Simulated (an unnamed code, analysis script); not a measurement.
# LaCrAsO: spin spirals and exchange

Wanted: E(q) and the moments of LaCrAsO along a path through the zone.

Program: the unnamed code. Level of theory: PBE, PAW set soft_1. Results are calculated unless marked as measured.

Report form: the programs' logs are mostly left out.

### 1. Set-up

It takes space group P4/nmm (No. 129, tetragonal). The conventional cell has a = 4.041 Å, b = 4.041 Å, c = 8.986 Å, α = 90.00°, β = 90.00°, γ = 90.00°. Nearest to La lie 4 O at 2.36 Å. Nearest to Cr lie 4 As at 2.49 Å. Nearest to As lie 4 Cr at 2.49 Å. Nearest to O lie 4 La at 2.36 Å. Farther neighbours and most contacts between anions are not listed.

The cell of this run holds 8 atoms, 2 of them with a starting moment; values «a cell» refer to the cell of the run in question.

### 2. Collinear start 1: ferro ++

The order that a run ends on hangs on its start, so several orders are typed and the lowest is carried on.

File input.yaml:

```yaml
crystal:
  lattice:
    - [4.0412, 0.0, 0.0]
    - [0.0, 4.0412, 0.0]
    - [0.0, 0.0, 8.9863]
  atoms:
    - { symbol: La, position: [0.5, 0.0, 0.1365] }
    - { symbol: La, position: [0.0, 0.5, 0.8635] }
    - { symbol: Cr, position: [0.0, 0.0, 0.5], spin: 2.5 }
    - { symbol: Cr, position: [0.5, 0.5, 0.5], spin: 2.5 }
    - { symbol: As, position: [0.5, 0.0, 0.6625] }
    - { symbol: As, position: [0.0, 0.5, 0.3375] }
    - { symbol: O, position: [0.0, 0.0, 0.0] }
    - { symbol: O, position: [0.5, 0.5, 0.0] }
magnetization:
  spin_polarized: true
kpoints:
  mp_grid: { grid: [8, 8, 4] }
hamiltonian:
  xc: pbe
  pseudopotentials: { kind: paw, paw: { folder: soft_1 } }
scf:
  occupations: { method: fermi_dirac, width: 0.05 }
  max_iter: 120
  convergence: { dr2_threshold: 1.0e-08 }
  lower_state_search: "off"
output:
  write_density: true
  write_potential: true
  elf: true
  volumetric_format: npy
```

Command:

```
$ dft run input.yaml --threads 2 --pin off --max-ram 5632MiB --backend cpu --events-out ev --progress --plain --runs-dir out
```

It took 44 s on 2 threads of Arm Neoverse V2, shared host; peak memory 0.8 GiB.

It ends ferromagnetic, with 2.19 μB on the largest site.

### 3. Collinear start 2: antiferro +-

The density is converged from the given moments; the state reached depends on that start.

input.yaml: that of step 2 with these lines changed.

```diff
@@ -9,3 +9,3 @@
     - { symbol: Cr, position: [0.0, 0.0, 0.5], spin: 2.5 }
-    - { symbol: Cr, position: [0.5, 0.5, 0.5], spin: 2.5 }
+    - { symbol: Cr, position: [0.5, 0.5, 0.5], spin: -2.5 }
     - { symbol: As, position: [0.5, 0.0, 0.6625] }
@@ -26,6 +26 @@
   lower_state_search: "off"
-output:
-  write_density: true
-  write_potential: true
-  elf: true
-  volumetric_format: npy
```

The job ended after 64 s (2 threads; peak memory 0.78 GiB; 2.1 min of CPU time).

It ends antiferromagnetic, with 2.43 μB on the largest site.

### 4. Which start is lowest

```
 typed order  atoms        final state  energy (meV/atom)  largest moment (μB)
    ferro ++      8      ferromagnetic              30.68                 2.19
antiferro +-      8  antiferromagnetic               0.00                 2.43
```

The session goes on from the lowest state with moments found, typed antiferro +-.

Spin moment in the atom's sphere by atom:

```
atom  spin moment in the atom's sphere (μB)
 La1                                   0.00
 La2                                   0.00
 Cr3                                   2.43
 Cr4                                  -2.43
 As5                                   0.00
 As6                                   0.00
  O7                                  -0.01
  O8                                   0.01
```

Tables count atoms from 1; parts of the log count from 0.

### 5. The same state on a denser mesh

Levels at the Fermi energy are partly filled, so moments and energy differences can hang on the k-mesh, and the state is solved again on a denser one.

input.yaml, the sections that differ from step 3:

```yaml
crystal:
  lattice:
    - [4.0412, 0.0, 0.0]
    - [0.0, 4.0412, 0.0]
    - [0.0, 0.0, 8.9863]
  atoms:
    - { symbol: La, position: [0.5, 0.0, 0.1365] }
    - { symbol: La, position: [0.0, 0.5, 0.8635] }
    - { symbol: Cr, position: [0.0, 0.0, 0.5], spin: 2.43 }
    - { symbol: Cr, position: [0.5, 0.5, 0.5], spin: -2.43 }
    - { symbol: As, position: [0.5, 0.0, 0.6625] }
    - { symbol: As, position: [0.0, 0.5, 0.3375] }
    - { symbol: O, position: [0.0, 0.0, 0.0] }
    - { symbol: O, position: [0.5, 0.5, 0.0] }
kpoints:
  mp_grid: { grid: [10, 10, 5] }
basis:
  ecutwfc: 420.0
checkpoint:
  read: start
  write: ck
  compress: false
  write_wavefunctions: false
  write_every: 100000
# magnetization, hamiltonian, scf: as in step 3
```

Command:

```
$ dft run input.yaml --threads 4 --pin off --max-ram 11264MiB --backend cpu --events-out ev --progress --plain --runs-dir out
```

Run time: 24 s. Hardware: 4 threads; peak memory 1 GiB.

Spin moment in the atom's sphere by atom:

```
atom  spin moment in the atom's sphere (μB)
 La1                                   0.00
 La2                                   0.00
 Cr3                                   2.42
 Cr4                                  -2.42
 As5                                   0.00
 As6                                   0.00
  O7                                  -0.01
  O8                                   0.01
```

The run ends antiferromagnetic, with a net moment of 0 μB a cell.

Each spiral starts from these moments, tilted 90° from the rotation axis z (a flat spiral); sizes are free, while the program holds flat spirals in their plane. Spin–orbit coupling is switched off, so the energy does not depend on how the axis lies in the crystal. The folder named start holds the saved collinear state, from which each run begins.

The runs on spinors take the mesh 12×12×4.

### 6. q = (0, 0, 0)

The reference is the same input at q = 0, so that basis and exchange-correlation form match those at other q. Every q is chosen so that q/2 is a mesh vector: every spiral then samples the k-points of q = 0, and much mesh noise cancels.

input.yaml, the sections that differ from step 5:

```yaml
crystal:
  lattice:
    - [4.0412, 0.0, 0.0]
    - [0.0, 4.0412, 0.0]
    - [0.0, 0.0, 8.9863]
  atoms:
    - { symbol: La, position: [0.5, 0.0, 0.1365] }
    - { symbol: La, position: [0.0, 0.5, 0.8635] }
    - { symbol: Cr, position: [0.0, 0.0, 0.5], spin: 2.42, spin_axis: [1.0, 0.0, 0.0] }
    - { symbol: Cr, position: [0.5, 0.5, 0.5], spin: 2.42, spin_axis: [-1.0, 0.0, 0.0] }
    - { symbol: As, position: [0.5, 0.0, 0.6625] }
    - { symbol: As, position: [0.0, 0.5, 0.3375] }
    - { symbol: O, position: [0.0, 0.0, 0.0] }
    - { symbol: O, position: [0.5, 0.5, 0.0] }
kpoints:
  mp_grid: { grid: [12, 12, 4] }
magnetization:
  noncollinear: true
  spin_spiral: { q: [0.0, 0.0, 0.0] }
checkpoint:
  read: start
# hamiltonian, scf, basis: as in step 5
```

Command:

```
$ dft run input.yaml --threads 2 --pin off --max-ram 5632MiB --backend cpu --events-out ev --progress --plain --runs-dir out
```

The job ended after 3.7 min (2 threads; peak memory 2.4 GiB).

The largest moment is 2.42 μB, against 2.42 μB in the collinear run.

### 7. q = (0, 0, 0.5)

Only q changes. The cell stays that of the crystal, since the generalised Bloch theorem carries the rotation from cell to cell.

input.yaml: that of step 6 with these lines changed.

```diff
@@ -28,3 +28,3 @@
   noncollinear: true
-  spin_spiral: { q: [0.0, 0.0, 0.0] }
+  spin_spiral: { q: [0.0, 0.0, 0.5] }
 checkpoint:
```

It took 8.9 min on 2 threads; peak memory 3.6 GiB; 18 min of CPU time.

The energy of the cell lies 0.604 meV below that at q = 0, and the largest moment is 2.42 μB against 2.42 μB.

### 8. q = (0, 0.167, 0)

input.yaml: that of step 7 with these lines changed.

```diff
@@ -28,3 +28,3 @@
   noncollinear: true
-  spin_spiral: { q: [0.0, 0.0, 0.5] }
+  spin_spiral: { q: [0.0, 0.16666667, 0.0] }
 checkpoint:
```

Run time: 12 min. Hardware: 2 threads; peak memory 4.2 GiB.

The energy of the cell lies 42.0 meV above that at q = 0, and the largest moment is 2.39 μB against 2.42 μB.

### 9. q = (0.167, 0.5, 0)

input.yaml: that of step 8 with these lines changed.

```diff
@@ -28,3 +28,3 @@
   noncollinear: true
-  spin_spiral: { q: [0.0, 0.16666667, 0.0] }
+  spin_spiral: { q: [0.16666667, 0.5, 0.0] }
 checkpoint:
```

It took 25 min on 2 threads; peak memory 5 GiB.

The run was cut off at the time left to it in the session, and no result is taken from it.

### 10. q = (0.5, 0.5, 0)

input.yaml: that of step 9 with these lines changed.

```diff
@@ -28,3 +28,3 @@
   noncollinear: true
-  spin_spiral: { q: [0.16666667, 0.5, 0.0] }
+  spin_spiral: { q: [0.5, 0.5, 0.0] }
 checkpoint:
```

Wall time 13 min (2 threads); peak memory 4 GiB; 25 min of CPU time.

The energy of the cell lies 385 meV above that at q = 0, and the largest moment is 2.39 μB against 2.42 μB.

5 more runs differ from these in the same keys alone and are tabled below.

### 11. Analysis

```
q (reciprocal lattice)  path length (1/Å)  E(q) − E(0) (meV a magnetic atom)  |m| Cr no. 3 (μB)  |m| Cr no. 4 (μB)
             (0, 0, 0)              0.000                               0.00               2.42               2.42
         (0, 0.167, 0)              0.259                              20.98               2.39               2.39
         (0, 0.333, 0)              0.518                              65.58               2.34               2.34
           (0, 0.5, 0)              0.777                              95.02               2.32               2.32
       (0.333, 0.5, 0)              1.296                             160.94               2.32               2.32
         (0.5, 0.5, 0)              1.555                             192.74               2.39               2.39
     (0.333, 0.333, 0)              1.921                             129.14               2.29               2.29
     (0.167, 0.167, 0)              2.288                              43.30               2.36               2.36
             (0, 0, 0)              2.654                               0.00               2.42               2.42
           (0, 0, 0.5)              3.004                              -0.30               2.42               2.42
```

### 12. Summary of results

- lowest point with a result: q = (0, 0, 0.5), -0.302 meV a magnetic atom from q = 0
- highest point with a result: 193 meV a magnetic atom

In words: The lowest point, q = (0, 0, 0.5), gains only 0.30 meV a magnetic atom, so little that mesh and basis steps could decide it. The moments change by at most 6 % from their size at q = 0, so they are nearly rigid. No spin model is given, since this treatment keeps to cells with one magnetic atom. States with other phases between the sublattices can lie lower than any point of this path. Points of the path without a result: 1. They can lie above or below those tabled. The 10 spiral runs took 2.3 h of wall time, added up. Energies are free energies at a smearing of 0.05 eV, and with partly filled levels differences shift, at times strongly, as the smearing goes to zero. In doubt: the program's search for lower states was switched off, so a lower magnetic state than those reached may exist.

[Logs and program files are shortened in this print: banners, set-up blocks, solver, clock and traceback lines can be left out without a mark of their own.]

[Logs are printed without paths, hosts, clocks, repeated set-up lines and the standing remarks that a program may print on its own settings, such as how far it seeks lower states.]

[Hosts, paths, dates, database ids (printed as entryN), source tags and the programs' standing remarks are cut or masked in the printed files.]
